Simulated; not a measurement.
**Optical response of RbSiI3 (model structure)**

Aim: the dielectric function of RbSiI3 (model structure), and the optical constants that follow from it. The structure is a model built here, which may or may not match a known phase. It was built so: All Cs replaced by Rb and Ge replaced by Si in the R3m structure of CsGeI3.

Main program and level: unnamed code; DFT, PBE, plane-wave PAW, default files, scalar-relativistic, independent-particle optical response without local fields.

## Step 1: Starting point

It takes space group R3m (No. 160, trigonal). Conventional cell: a = 8.040 Å, b = 8.040 Å, c = 10.206 Å, α = 90.00°, β = 90.00°, γ = 120.00°. I has 2 Si at 2.65 to 3.13 Å and 4 Rb at 4.02 to 4.15 Å nearest. Nearest to Rb lie 12 I at 4.02 to 4.15 Å. Nearest to Si lie 3 I at 2.65 Å. All Cs replaced by Rb and Ge replaced by Si in the R3m structure of CsGeI3. Farther neighbours and most contacts between anions are not listed.

## Step 2: Relaxation

Spectra hang on bond lengths, so the cell is first brought to its minimum.

This step: DFT, PBE, plane-wave PAW, default files, scalar-relativistic, relaxation.

File input.yaml:

```yaml
crystal:
  lattice:
    - [4.02017648, 2.32104997, 3.40210958]
    - [-4.02017648, 2.32104997, 3.40210958]
    - [0.0, -4.64209994, 3.40210958]
  atoms:
    - { symbol: I, position: [0.99874, 0.50693, 0.50693] }
    - { symbol: I, position: [0.50693, 0.50693, 0.99874] }
    - { symbol: I, position: [0.50693, 0.99874, 0.50693] }
    - { symbol: Rb, position: [0.01, 0.01, 0.01] }
    - { symbol: Si, position: [0.53943, 0.53943, 0.53943] }
kpoints:
  mp_grid: { grid: [4, 4, 4] }
scf:
  occupations: { method: fermi_dirac, width: 0.05 }
hamiltonian:
  xc: pbe
  pseudopotentials: { kind: paw }
output:
  forces: true
  stress: true
relax:
  f_tol: 0.02
  max_steps: 50
  cell: {}
```

On the command line:

```
$ dft run input.yaml --threads 4 --pin off --max-ram 8192MiB --backend cpu --events-out ev --progress --plain --runs-dir out
```

Numbers of over 12 decimals in the logs are rounded to 6 here.

The program printed:

```text
Engine: dft, aarch64-unknown-linux-gnu
Pseudopotentials: kind: paw
Pseudopotential: I, paw, valence charge 17, recommended cutoff 420 eV (normal), I.paw
Pseudopotential: Rb, paw, valence charge 9, recommended cutoff 420 eV (normal), Rb.paw
Pseudopotential: Si, paw, valence charge 4, recommended cutoff 420 eV (normal), Si.paw
Functional definition: PBE
  parameter kappa = 0.804
  parameter beta = 0.066725
  exchange = pbe_x(kappa = kappa, mu = beta*pi^2/3)
  correlation = pbe_c(beta = beta)
Crystal: 5 atoms, lattice volume = 190.471 Å³
Basis set: ecut = 420 eV, 3785 PW (Γ), exchange–correlation on 80×80×80 points (8 copies of the dense FFT grid, shifted against one another)
Bands: 39, of which v1, the nominal top of the filled ones, is band 32 counted from 1 (31 counted from 0)
Symmetry: 6 space group operations
Space group: R3m (ITA 160), of the structure as read, at distance tolerance 5.8e-5 Å
k-points: 13 of 64 (time reversal used)
Non-local potential: I, projectors of the file, l = 0: 2, l = 1: 2, l = 2: 2, l = 3: 2
Non-local potential: Rb, projectors of the file, l = 0: 3, l = 1: 2, l = 2: 2
Non-local potential: Si, projectors of the file, l = 0: 2, l = 1: 2, l = 2: 2
PAW form: soft (Blöchl's): semilocal exchange-correlation on the pseudo side does not see the compensation charge
PAW one-centre angular grid: I, 590 points (default); XC on 64 Gauss nodes
PAW one-centre angular grid: Rb, 110 points (default); XC on 64 Gauss nodes
PAW one-centre angular grid: Si, 110 points (default); XC on 64 Gauss nodes
Initial density: superposition of atomic densities (neutral atoms: chi_scale 0, normalization atom), corrected by the library's trained network
Initial wavefunctions: pseudopotential atomic-orbital guess
Functional: x = pbe(κ = 0.804, μ = 0.219515), c = pbe(β = 0.066725)
SCF iter   1: F=—  HF=-26445.043987 eV  |F-HF|=—  |Δ(HF+E_count)|=         —  Δρ=1.84e-3  dr2=1.05e-2  ethr=1.77e-3  ⟨swp⟩=9.7  Hψ=2560  notcnv=0  defer=4
preconditioner: auto → Resta (q_TF=auto, 2.275 Å⁻¹)  ε∞=3.1  [insulator: Δε(μ)=0.285 eV  Ē_g=10.453 eV  σ=0.050 eV  W_gap=0.88  n_scr=32 (ndim 8)  ℏωp=15.2 eV  f_vac=0.067  D(μ)=0.10/eV (n_scr^D=0)  ε∞_Penn≈3.1]
SCF iter   2: F=—  HF=-26445.043041 eV  |F-HF|=—  |Δ(HF+E_count)|=   9.46e-4  Δρ=8.82e-4  dr2=1.29e-3  ethr=1.64e-5  ⟨swp⟩=2.2  Hψ=1067  notcnv=0  defer=16
SCF iter   3: F=—  HF=-26445.043168 eV  |F-HF|=—  |Δ(HF+E_count)|=   1.26e-4  Δρ=3.73e-4  dr2=2.40e-4  ethr=2.01e-6  ⟨swp⟩=2.6  Hψ=919  notcnv=0  defer=16
SCF iter   4: F=—  HF=-26445.043285 eV  |F-HF|=—  |Δ(HF+E_count)|=   1.17e-4  Δρ=7.35e-5  dr2=1.07e-5  ethr=3.75e-7  ⟨swp⟩=2.0  Hψ=615  notcnv=0  defer=16
SCF iter   5: F=—  HF=-26445.043288 eV  |F-HF|=—  |Δ(HF+E_count)|=   2.80e-6  Δρ=1.38e-5  dr2=4.33e-7  ethr=1.67e-8  ⟨swp⟩=3.0  Hψ=945  notcnv=0  defer=16
SCF iter   6: F=-26445.043288 eV  HF=-26445.043288 eV  |F-HF|=7.06e-9  |Δ(HF+E_count)|=   6.25e-7  Δρ=4.06e-6  dr2=4.38e-8  ethr=1.56e-10  ⟨swp⟩=5.0  Hψ=2018  notcnv=0
SCF 1 converged in 6 iterations: F = -26445.043288 eV  dr2 = 4.38e-8
  greatest PAW one-centre occupation: 0.999 electrons in one spin orbital (limit 2), on the I atom at site 0 (counted from 0), in its partial waves of l = 2
relax step   1: F+E_penalty+E_count = -26445.04328816 eV  Δ(F+E_penalty+E_count) = +0.000e0 eV  max|allowed force component| = 8.288e-2 eV/Å  Δτ_max = 0.0000 Å  P = +1.958 GPa  Ω = 190.471 Å³  (6 SCF iters, dr2 threshold 1.00e-7 eV, accepted)
Crystal: 5 atoms, lattice volume = 201.772 Å³
Basis set: ecut = 420 eV, 3935 PW (Γ), exchange–correlation on 80×80×80 points (8 copies of the dense FFT grid, shifted against one another)
Initial density: handed on by an earlier stage of this run
Initial wavefunctions: those handed on with the density
iter 1 solved again at ethr=1.90e-5 eV; its pass at ethr=3.10e-3 eV (dr2=1.21e-2 eV) is discarded
SCF iter   1: F=—  HF=-26445.143003 eV  |F-HF|=—  |Δ(HF+E_count)|=         —  Δρ=1.65e-3  dr2=1.30e-2  ethr=1.90e-5  ⟨swp⟩=2.2  Hψ=3017  notcnv=0
preconditioner: auto → Resta (q_TF=auto, 2.253 Å⁻¹)  ε∞=3.1  [insulator: Δε(μ)=0.163 eV  Ē_g=10.305 eV  σ=0.050 eV  W_gap=0.67  n_scr=32 (ndim 8)  ℏωp=14.8 eV  f_vac=0.087  D(μ)=0.18/eV (n_scr^D=0)  ε∞_Penn≈3.1]
SCF iter   2: F=—  HF=-26445.139155 eV  |F-HF|=—  |Δ(HF+E_count)|=   3.85e-3  Δρ=7.91e-4  dr2=3.26e-3  ethr=1.90e-5  ⟨swp⟩=2.3  Hψ=626  notcnv=0
SCF iter   3: F=—  HF=-26445.137937 eV  |F-HF|=—  |Δ(HF+E_count)|=   1.22e-3  Δρ=2.65e-4  dr2=3.24e-4  ethr=5.09e-6  ⟨swp⟩=2.4  Hψ=723  notcnv=0
SCF iter   4: F=—  HF=-26445.137844 eV  |F-HF|=—  |Δ(HF+E_count)|=   9.34e-5  Δρ=8.68e-5  dr2=2.38e-5  ethr=5.07e-7  ⟨swp⟩=2.2  Hψ=752  notcnv=0
SCF iter   5: F=—  HF=-26445.137842 eV  |F-HF|=—  |Δ(HF+E_count)|=   2.30e-6  Δρ=2.05e-5  dr2=8.15e-7  ethr=3.72e-8  ⟨swp⟩=2.0  Hψ=924  notcnv=0
SCF iter   6: F=-26445.137843 eV  HF=-26445.137843 eV  |F-HF|=7.46e-8  |Δ(HF+E_count)|=   1.12e-6  Δρ=5.05e-6  dr2=5.94e-8  ethr=7.81e-10  ⟨swp⟩=4.5  Hψ=1682  notcnv=0
SCF 2 converged in 6 iterations: F = -26445.137843 eV  dr2 = 5.94e-8
relax step   2: F+E_penalty+E_count = -26445.13784290 eV  Δ(F+E_penalty+E_count) = -9.455e-2 eV  max|allowed force component| = 8.977e-2 eV/Å  Δτ_max = 0.0259 Å  P = +0.794 GPa  Ω = 201.772 Å³  energy of the carried Pulay correction = -8.414e-4 eV  (6 SCF iters, dr2 threshold 5.00e-7 eV, accepted)
Crystal: 5 atoms, lattice volume = 214.358 Å³
Basis set: ecut = 420 eV, 4151 PW (Γ), exchange–correlation on 80×80×80 points (8 copies of the dense FFT grid, shifted against one another)
iter 1 solved again at ethr=1.96e-5 eV; its pass at ethr=3.10e-3 eV (dr2=1.26e-2 eV) is discarded
SCF iter   1: F=—  HF=-26445.185372 eV  |F-HF|=—  |Δ(HF+E_count)|=         —  Δρ=2.37e-3  dr2=1.35e-2  ethr=1.96e-5  ⟨swp⟩=2.5  Hψ=3025  notcnv=0
preconditioner: auto → Resta (q_TF=auto, 2.230 Å⁻¹)  ε∞=3.0  [insulator: Δε(μ)=0.522 eV  Ē_g=10.206 eV  σ=0.050 eV  W_gap=0.99  n_scr=32 (ndim 8)  ℏωp=14.3 eV  f_vac=0.119  D(μ)=0.01/eV (n_scr^D=0)  ε∞_Penn≈3.0]
SCF iter   2: F=—  HF=-26445.181543 eV  |F-HF|=—  |Δ(HF+E_count)|=   3.83e-3  Δρ=1.18e-3  dr2=4.30e-3  ethr=1.96e-5  ⟨swp⟩=1.8  Hψ=646  notcnv=0
SCF iter   3: F=—  HF=-26445.179804 eV  |F-HF|=—  |Δ(HF+E_count)|=   1.74e-3  Δρ=2.34e-4  dr2=2.47e-4  ethr=6.72e-6  ⟨swp⟩=2.8  Hψ=781  notcnv=0
SCF iter   4: F=—  HF=-26445.179817 eV  |F-HF|=—  |Δ(HF+E_count)|=   1.27e-5  Δρ=7.87e-5  dr2=2.44e-5  ethr=3.86e-7  ⟨swp⟩=2.1  Hψ=701  notcnv=0
SCF iter   5: F=—  HF=-26445.179818 eV  |F-HF|=—  |Δ(HF+E_count)|=   3.56e-7  Δρ=1.98e-5  dr2=1.26e-6  ethr=3.81e-8  ⟨swp⟩=2.6  Hψ=937  notcnv=0
SCF iter   6: F=-26445.179818 eV  HF=-26445.179818 eV  |F-HF|=1.39e-8  |Δ(HF+E_count)|=   4.88e-7  Δρ=7.20e-6  dr2=9.86e-8  ethr=7.81e-10  ⟨swp⟩=5.0  Hψ=1868  notcnv=0
SCF 3 converged in 6 iterations: F = -26445.179818 eV  dr2 = 9.86e-8
relax step   3: F+E_penalty+E_count = -26445.17981808 eV  Δ(F+E_penalty+E_count) = -4.198e-2 eV  max|allowed force component| = 7.755e-2 eV/Å  Δτ_max = 0.0480 Å  P = +0.178 GPa  Ω = 214.358 Å³  energy of the carried Pulay correction = -1.724e-3 eV  (6 SCF iters, dr2 threshold 5.00e-7 eV, accepted)
[... from here on, the SCF cycles and remarks between the steps are left out ...]
relax step   4: F+E_penalty+E_count = -26445.18510289 eV  Δ(F+E_penalty+E_count) = -5.285e-3 eV  max|allowed force component| = 1.128e-2 eV/Å  Δτ_max = 0.0315 Å  P = -0.000 GPa  Ω = 218.890 Å³  energy of the carried Pulay correction = -2.028e-3 eV  (5 SCF iters, dr2 threshold 3.76e-7 eV, accepted)
relax step   5: F+E_penalty+E_count = -26445.18671958 eV  Δ(F+E_penalty+E_count) = -1.617e-3 eV  max|allowed force component| = 1.032e-2 eV/Å  Δτ_max = 0.0064 Å  P = -0.014 GPa  Ω = 220.157 Å³  energy of the carried Pulay correction = -2.112e-3 eV  (5 SCF iters, dr2 threshold 5.01e-8 eV, accepted)
relax step   6: F+E_penalty+E_count = -26445.18764247 eV  Δ(F+E_penalty+E_count) = -9.229e-4 eV  max|allowed force component| = 1.451e-2 eV/Å  Δτ_max = 0.0133 Å  P = -0.022 GPa  Ω = 220.609 Å³  energy of the carried Pulay correction = -2.142e-3 eV  (6 SCF iters, dr2 threshold 7.69e-9 eV, accepted)
relax step   7: F+E_penalty+E_count = -26445.18825649 eV  Δ(F+E_penalty+E_count) = -6.140e-4 eV  max|allowed force component| = 1.899e-2 eV/Å  Δτ_max = 0.0274 Å  P = -0.005 GPa  Ω = 220.468 Å³  energy of the carried Pulay correction = -2.132e-3 eV  (9 SCF iters, accepted)
relax step   8: F+E_penalty+E_count = -26445.19339100 eV  Δ(F+E_penalty+E_count) = -5.135e-3 eV  max|allowed force component| = 3.359e-2 eV/Å  Δτ_max = 0.1904 Å  P = +0.087 GPa  Ω = 219.949 Å³  energy of the carried Pulay correction = -2.098e-3 eV  (10 SCF iters, accepted)
relax step   9: F+E_penalty+E_count = -26445.19512715 eV  Δ(F+E_penalty+E_count) = -1.736e-3 eV  max|allowed force component| = 4.550e-2 eV/Å  Δτ_max = 0.1930 Å  P = +0.208 GPa  Ω = 220.621 Å³  energy of the carried Pulay correction = -2.142e-3 eV  (7 SCF iters, dr2 threshold 7.05e-8 eV, accepted)
relax step  10: F+E_penalty+E_count = -26445.19953247 eV  Δ(F+E_penalty+E_count) = -4.405e-3 eV  max|allowed force component| = 1.056e-2 eV/Å  Δτ_max = 0.0210 Å  P = +0.028 GPa  Ω = 223.669 Å³  energy of the carried Pulay correction = -2.342e-3 eV  (6 SCF iters, dr2 threshold 1.67e-7 eV, accepted)
relax step  11: F+E_penalty+E_count = -26445.19981362 eV  Δ(F+E_penalty+E_count) = -2.812e-4 eV  max|allowed force component| = 6.432e-3 eV/Å  Δτ_max = 0.0144 Å  P = +0.012 GPa  Ω = 224.730 Å³  energy of the carried Pulay correction = -2.411e-3 eV  (8 SCF iters, accepted)
relax step  12: F+E_penalty+E_count = -26445.20418029 eV  Δ(F+E_penalty+E_count) = -4.367e-3 eV  max|allowed force component| = 5.767e-3 eV/Å  Δτ_max = 0.0000 Å  P = +0.042 GPa  Ω = 224.730 Å³  stress off target by 8.53e-2 GPa  SCF on the basis re-selected at this cell (its energy is not comparable with the rows above)  (9 SCF iters)
relax step  13: F+E_penalty+E_count = -26445.20461528 eV  Δ(F+E_penalty+E_count) = -4.350e-4 eV  max|allowed force component| = 2.162e-3 eV/Å  Δτ_max = 0.0161 Å  P = +0.021 GPa  Ω = 225.899 Å³  energy of the carried Pulay correction = -7.525e-5 eV  (6 SCF iters, dr2 threshold 1.82e-8 eV, accepted)
iter 1 solved again at ethr=4.76e-7 eV; its pass at ethr=3.10e-3 eV (dr2=3.05e-4 eV) is discarded
SCF iter   1: F=—  HF=-26445.198083 eV  |F-HF|=—  |Δ(HF+E_count)|=         —  Δρ=2.05e-4  dr2=2.34e-6  ethr=4.76e-7  ⟨swp⟩=3.2  Hψ=3913  notcnv=0
preconditioner: auto → Resta (q_TF=auto, 2.211 Å⁻¹)  ε∞=2.9  [insulator: Δε(μ)=0.736 eV  Ē_g=10.137 eV  σ=0.050 eV  W_gap=1.00  n_scr=32 (ndim 8)  ℏωp=14.0 eV  f_vac=0.148  D(μ)=0.00/eV (n_scr^D=0)  ε∞_Penn≈2.9]
SCF iter   2: F=—  HF=-26445.202840 eV  |F-HF|=—  |Δ(HF+E_count)|=   4.76e-3  Δρ=1.03e-4  dr2=5.08e-7  ethr=3.66e-9  ⟨swp⟩=2.2  Hψ=732  notcnv=0
SCF iter   3: F=—  HF=-26445.204667 eV  |F-HF|=—  |Δ(HF+E_count)|=   1.83e-3  Δρ=1.33e-5  dr2=2.45e-8  ethr=7.93e-10  ⟨swp⟩=2.0  Hψ=729  notcnv=0
SCF iter   4: F=—  HF=-26445.204699 eV  |F-HF|=—  |Δ(HF+E_count)|=   3.21e-5  Δρ=9.85e-7  dr2=2.48e-9  ethr=3.82e-11  ⟨swp⟩=2.1  Hψ=730  notcnv=0
SCF iter   5: F=—  HF=-26445.204699 eV  |F-HF|=—  |Δ(HF+E_count)|=   1.03e-7  Δρ=2.18e-7  dr2=2.92e-10  ethr=3.88e-12  ⟨swp⟩=2.1  Hψ=746  notcnv=0
SCF iter   6: F=-26445.204699 eV  HF=-26445.204699 eV  |F-HF|=5.82e-11  |Δ(HF+E_count)|=  6.22e-10  Δρ=6.84e-8  dr2=2.10e-11  ethr=1.00e-12  ⟨swp⟩=5.2  Hψ=1920  notcnv=0
SCF 14 converged in 6 iterations: F = -26445.204699 eV  dr2 = 2.10e-11
relax step  14: F+E_penalty+E_count = -26445.20469883 eV  Δ(F+E_penalty+E_count) = -8.356e-5 eV  max|allowed force component| = 2.166e-3 eV/Å  Δτ_max = 0.0000 Å  P = +0.021 GPa  Ω = 225.899 Å³  stress off target by 3.73e-2 GPa  SCF on the basis re-selected at this cell (its energy is not comparable with the rows above)  (6 SCF iters)
basis re-selected at this cell: Δ(F+E_penalty+E_count) = -8.356e-5 eV, ΔP = -0.000 GPa vs the last step (what re-selecting the basis moved, of the pressure what is left beyond the Pulay correction that the steps carried, after the strain that the cell walked since its last selection, with what the two solves' SCF thresholds leave and, on support functions, any second-order correction that the steps lacked; it is no m [...]
SCF converged after 6 iterations
Free energy (F): -26445.204699 eV
Harris-Foulkes:  -26445.204699 eV  (|F-HF|=5.82e-11)
Internal energy: -26445.204682 eV  (E = F + TS)
E sigma→0 (E₀):  -26445.204690 eV
Entropy (-TS):   -0.000017 eV (-0.003 meV/atom)
Fermi energy:    4.711789 eV
--- Per-component energies (eV) ---
  E_band       = -1340.165458
  E_kinetic    = 794.049600
  E_local      = -7595.094876  (includes V_loc(G=0)·N_el)
  E_nonlocal   = -73.001566
  E_hartree    = 3694.334137
  E_xc         = -568.233260
  E_vxc        = -566.789793  (∫ρ·V_xc dr)
  E_paw        = -17578.347336  (= ΣΔE_a)
  E_vpaw       = -1287.997189  (= ΣTr[D̂ρ^β])
  E_aug_tail   = -0.000020  (compensation charges beyond the density's cutoff)
  E_ewald      = -5118.911360
  E_smearing   = -0.000017  (= −TS)
  E_closure    = 0.000000  (closes the sum)
  Σ components = -26445.204699   (vs F -26445.204699, Δ=0.00e0)
--- Forces (eV/Å), atoms counted from 1 ---
  atom   1  I      0.00046872     0.00027062     0.00022383
  atom   2  I     -0.00000000    -0.00054123     0.00022383
  atom   3  I     -0.00046872     0.00027062     0.00022383
  atom   4  Rb     0.00000000    -0.00000000    -0.00216521
  atom   5  Si     0.00000000    -0.00000000     0.00149545
  max |Σ_I F_I| component: 1.73e-6 eV/Å
--- Stress (GPa, compression-positive) ---
        0.012217      -0.000000       0.000000
       -0.000000       0.012217       0.000000
        0.000000       0.000000       0.037250
  P = ⅓ Tr σ = 0.0206 GPa (0.206 kbar)
--- Relaxed structure (12 steps of the walk, 12 accepted, 2 SCFs on fresh bases) ---
  F+E_penalty+E_count = -26445.20469883 eV   max|allowed force component| = 2.166e-3 eV/Å   (the final SCF, on the basis selected at the relaxed cell)
  cell:  # Å, volume = 225.8989 Å³
    - [4.136479, 2.388197, 3.811201]
    - [-4.136479, 2.388197, 3.811201]
    - [6.50620324580419e-17, -4.776395, 3.811201]
  atoms:
    - { symbol: I, position: [0.979693, 0.493719, 0.493719] }
    - { symbol: I, position: [0.493719, 0.493719, 0.979693] }
    - { symbol: I, position: [0.493719, 0.979693, 0.493719] }
    - { symbol: Rb, position: [0.054386, 0.054386, 0.054386] }
    - { symbol: Si, position: [0.540514, 0.540514, 0.540514] }
```

The job ended after 32 s (4 threads of Arm Neoverse V1, shared host; peak memory 0.55 GiB).

Relaxation path:

```tsv
step	energy less that of the first step (eV)	largest force component (eV/Å)	pressure (GPa)	volume (Å³)
1	0.0000	0.0829	1.96	190.47
2	-0.0946	0.0898	0.79	201.77
3	-0.1365	0.0775	0.18	214.36
4	-0.1418	0.0113	0.00	218.89
5	-0.1434	0.0103	-0.01	220.16
6	-0.1444	0.0145	-0.02	220.61
7	-0.1450	0.0190	0.00	220.47
8	-0.1501	0.0336	0.09	219.95
9	-0.1518	0.0455	0.21	220.62
10	-0.1562	0.0106	0.03	223.67
11	-0.1565	0.0064	0.01	224.73
12*	-0.1609	0.0058	0.04	224.73
13	-0.1613	0.0022	0.02	225.90
14*	-0.1614	0.0022	0.02	225.90
```

Relaxation steps marked * repeat the geometry before them on a plane-wave basis chosen anew for their cell, so energy and pressure can jump there.

The run keeps the 6 symmetry operations that it works with, so distortions that break them were not tested.

```tsv
cell as run	before	after	change
a (Å)	5.755	6.111	+6.2 %
b (Å)	5.755	6.111	+6.2 %
c (Å)	5.755	6.111	+6.2 %
α (°)	88.62	85.21	-3.8 %
β (°)	88.62	85.21	-3.8 %
γ (°)	88.62	85.21	-3.8 %
volume (Å³/atom)	38.09	45.18	+18.6 %
```

The atoms that moved most (Å, as changes of fractional coordinates times the final cell):

```tsv
atom	dx	dy	dz	length
Rb4	0.000	0.000	0.507	0.507
I1	-0.024	-0.014	-0.173	0.176
I3	0.024	-0.014	-0.173	0.176
I2	0.000	0.028	-0.173	0.176
Si5	0.000	0.000	0.012	0.012
```

The relaxation ends with a largest force component of 0.0022 eV/Å and a pressure of 0.02 GPa.

(Continued in part 2 of 3.)

[Logs are printed without paths, hosts, clocks, repeated set-up lines and the standing remarks that a program may print on its own settings, such as how far it seeks lower states.]

[Hosts, paths, dates, database ids (printed as entryN), source tags and the programs' standing remarks are cut or masked in the printed files.]
